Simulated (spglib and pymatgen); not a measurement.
The cell below is in an arbitrary setting: basis, origin, orientation and order of atoms are not standard.

```
Sm3Ir
1.0
   -2.81209     2.03422   -11.61872
    2.75687     4.39195     8.19212
    3.40684     1.20792   -13.26857
Ir Sm
4 12
Direct
  0.86287   0.82489   0.42964
  0.62421   0.58623   0.92964
  0.51193   0.08623   0.54192
  0.75059   0.32489   0.04192
  0.69155   0.71927   0.31039
  0.08524   0.24369   0.12607
  0.69155   0.34937   0.31039
  0.28956   0.66743   0.84549
  0.34077   0.21927   0.16117
  0.68325   0.19185   0.66117
  0.34077   0.84937   0.16117
  0.36582   0.74369   0.34549
  0.68325   0.56175   0.66117
  0.03403   0.69185   0.81039
  0.00898   0.16743   0.62607
  0.03403   0.06175   0.81039
```

Task: Determine the space group and list the independent atoms.

Result: Orthorhombic, point group mmm, Pearson symbol oP16; the primitive cell holds 16 atoms. Sites, in one of the equivalent choices of origin:

Space group Pnma (No. 62); a = 7.2829 Å, b = 9.6954 Å, c = 6.4869 Å, α = β = γ = 90.00°

```csv
atom,site,symmetry,x,y,z
Sm,4c,.m.,0.0381,0.2500,0.1403
Sm,8d,1,0.1712,0.0650,0.6754
Ir,4c,.m.,0.1193,0.7500,0.4439
```

Structure: Materials Project mp-7342, relaxed with DFT. Worked out with spglib and pymatgen to 0.01 Å.
